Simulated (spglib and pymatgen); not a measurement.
Total pair distribution g(r) of the ideal crystal, all pairs weighted alike, broadened by a Gaussian of σ = 0.08 Å:

```json
[
 {"r (Å)": "0.6", "g(r)": "0.00"},
 {"r (Å)": "0.7", "g(r)": "0.01"},
 {"r (Å)": "0.8", "g(r)": "0.24"},
 {"r (Å)": "0.9", "g(r)": "1.84"},
 {"r (Å)": "1.0", "g(r)": "2.98"},
 {"r (Å)": "1.1", "g(r)": "1.04"},
 {"r (Å)": "1.2", "g(r)": "0.32"},
 {"r (Å)": "1.3", "g(r)": "1.26"},
 {"r (Å)": "1.4", "g(r)": "1.42"},
 {"r (Å)": "1.5", "g(r)": "0.71"},
 {"r (Å)": "1.6", "g(r)": "1.11"},
 {"r (Å)": "1.7", "g(r)": "0.68"},
 {"r (Å)": "1.8", "g(r)": "0.13"},
 {"r (Å)": "1.9", "g(r)": "0.35"},
 {"r (Å)": "2.0", "g(r)": "0.75"},
 {"r (Å)": "2.1", "g(r)": "0.41"},
 {"r (Å)": "2.2", "g(r)": "0.51"},
 {"r (Å)": "2.3", "g(r)": "0.97"},
 {"r (Å)": "2.4", "g(r)": "0.96"},
 {"r (Å)": "2.5", "g(r)": "1.02"},
 {"r (Å)": "2.6", "g(r)": "1.08"},
 {"r (Å)": "2.7", "g(r)": "0.67"},
 {"r (Å)": "2.8", "g(r)": "0.16"},
 {"r (Å)": "2.9", "g(r)": "0.25"},
 {"r (Å)": "3.0", "g(r)": "0.68"},
 {"r (Å)": "3.1", "g(r)": "1.22"},
 {"r (Å)": "3.2", "g(r)": "1.71"},
 {"r (Å)": "3.3", "g(r)": "1.63"},
 {"r (Å)": "3.4", "g(r)": "1.81"},
 {"r (Å)": "3.5", "g(r)": "1.55"},
 {"r (Å)": "3.6", "g(r)": "1.04"},
 {"r (Å)": "3.7", "g(r)": "0.99"},
 {"r (Å)": "3.8", "g(r)": "1.07"},
 {"r (Å)": "3.9", "g(r)": "1.33"},
 {"r (Å)": "4.0", "g(r)": "1.09"},
 {"r (Å)": "4.1", "g(r)": "0.80"},
 {"r (Å)": "4.2", "g(r)": "1.02"},
 {"r (Å)": "4.3", "g(r)": "1.13"},
 {"r (Å)": "4.4", "g(r)": "0.81"},
 {"r (Å)": "4.5", "g(r)": "0.77"},
 {"r (Å)": "4.6", "g(r)": "1.15"},
 {"r (Å)": "4.7", "g(r)": "1.06"},
 {"r (Å)": "4.8", "g(r)": "0.87"},
 {"r (Å)": "4.9", "g(r)": "0.90"},
 {"r (Å)": "5.0", "g(r)": "0.82"},
 {"r (Å)": "5.1", "g(r)": "0.76"},
 {"r (Å)": "5.2", "g(r)": "0.88"},
 {"r (Å)": "5.3", "g(r)": "0.95"},
 {"r (Å)": "5.4", "g(r)": "0.78"},
 {"r (Å)": "5.5", "g(r)": "0.70"},
 {"r (Å)": "5.6", "g(r)": "0.92"},
 {"r (Å)": "5.7", "g(r)": "0.98"},
 {"r (Å)": "5.8", "g(r)": "0.81"},
 {"r (Å)": "5.9", "g(r)": "0.80"},
 {"r (Å)": "6.0", "g(r)": "0.85"}
]
```

**Question.** To which candidate does the pair distribution belong?
(A) BH3O3, P3₂ (No. 145), a = b = 6.8933 Å, c = 8.9675 Å, α = β = 90.00°, γ = 120.00°
(B) BeH2O2, P2₁2₁2₁ (No. 19), a = 4.4652 Å, b = 4.6113 Å, c = 6.9585 Å, α = β = γ = 90.00°
(C) Bi(BO2)3, Pca2₁ (No. 29), a = 18.4453 Å, b = 4.4561 Å, c = 4.2855 Å, α = β = γ = 90.00°
(D) CaH2O2, P2₁/c (No. 14), a = 5.3953 Å, b = 6.0390 Å, c = 5.9524 Å, α = γ = 90.00°, β = 104.64°

**Answer.** A, BH3O3, P3₂ (No. 145), a = b = 6.8933 Å, c = 8.9675 Å, α = β = 90.00°, γ = 120.00°

Other candidates: Bi(BO2)3, DFT-relaxed, Materials Project mp-554718; BeH2O2, DFT-relaxed, Materials Project mp-697136; CaH2O2, DFT-relaxed, Materials Project mp-643392.

The structure is the DFT-relaxed one (GGA, GGA+U or r2SCAN) of Materials Project entry mp-759069. Worked out with spglib and pymatgen to 0.01 Å.
